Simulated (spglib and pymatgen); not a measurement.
This cell was written in a non-standard basis with a shifted origin.

```
CELL_PARAMETERS angstrom
      2.98221     5.16533    -9.73499
     -5.96441     0.00000    -9.73499
      0.00000     0.00000     9.73499
ATOMIC_POSITIONS crystal
  Mg 0.23190 0.88574 0.51465
  Mg 0.06030 0.05734 0.01465
  Mg 0.74669 0.40053 0.54422
  Mg 0.57509 0.05734 0.52943
  Mg 0.23190 0.40053 0.02943
  Mg 0.40350 0.22893 0.27943
  Mg 0.40350 0.22893 0.77943
  Mg 0.57509 0.57212 0.04422
  Tm 0.07016 0.56227 0.71529
  Tm 0.07016 0.56227 0.34357
  Tm 0.73683 0.89560 0.21529
  Tm 0.73683 0.89560 0.84357
```

Task: What is the symmetry of this crystal? Give space group, standard cell and sites.

Result: Hexagonal, point group 6/mmm, Pearson symbol hP12; the primitive cell holds 12 atoms. Sites, in one of the equivalent choices of origin:

Space group P6₃/mmc (No. 194); a = b = 5.9644 Å, c = 9.7350 Å, α = β = 90.00°, γ = 120.00°

| atom | site | symmetry | x | y | z |
|---|---|---|---|---|---|
| Tm | 4f | 3m. | 0.6667 | 0.3333 | 0.0641 |
| Mg | 6h | mm2 | 0.1716 | 0.3432 | 0.2500 |
| Mg | 2a | -3m. | 0.0000 | 0.0000 | 0.0000 |

Coordinates from mp-2214 of the Materials Project (computed, not measured). (spglib and pymatgen; tolerance 0.01 Å.)
